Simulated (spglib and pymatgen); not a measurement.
```cif
data_Cd4Cu8
_chemical_formula_sum 'Cd4 Cu8'
_space_group_name_H-M_alt 'P63/mmc'
_space_group_IT_number 194
_space_group_name_Hall '-P 6c 2c'
_cell_length_a 5.01039
_cell_length_b 5.01039
_cell_length_c 7.91557
_cell_angle_alpha 90.000
_cell_angle_beta 90.000
_cell_angle_gamma 120.000
loop_
_atom_site_label
_atom_site_type_symbol
_atom_site_symmetry_multiplicity
_atom_site_Wyckoff_symbol
_atom_site_fract_x
_atom_site_fract_y
_atom_site_fract_z
_atom_site_occupancy
Cd1 Cd 4 f 0.33333 0.66667 0.06115 1
Cu1 Cu 6 h 0.33796 0.16898 0.25000 1
Cu2 Cu 2 a 0.00000 0.00000 0.00000 1
```

**Question.** Describe the stacking of atomic layers parallel to (001) and the surface mesh of an ideal cut.

**Answer.** Surface mesh 5.010 Å × 5.010 Å, angle 120.0°, area 21.74 Å². The stacking repeats (up to a lateral shift) every 7.916 Å. Layers (atoms within 0.1 Å grouped), per mesh:

| layer | height (Å) | atoms | gap to next (Å) |
|---|---|---|---|
| 1 | 0.00 | Cu3 | 1.49 |
| 2 | 1.49 | Cd | 0.48 |
| 3 | 1.98 | Cu | 0.48 |
| 4 | 2.46 | Cd | 1.49 |
| 5 | 3.96 | Cu3 | 1.49 |
| 6 | 5.45 | Cd | 0.48 |
| 7 | 5.94 | Cu | 0.48 |
| 8 | 6.42 | Cd | 1.49 |

Coordinates from mp-16775 of the Materials Project (computed, not measured). (spglib and pymatgen; tolerance 0.01 Å.)
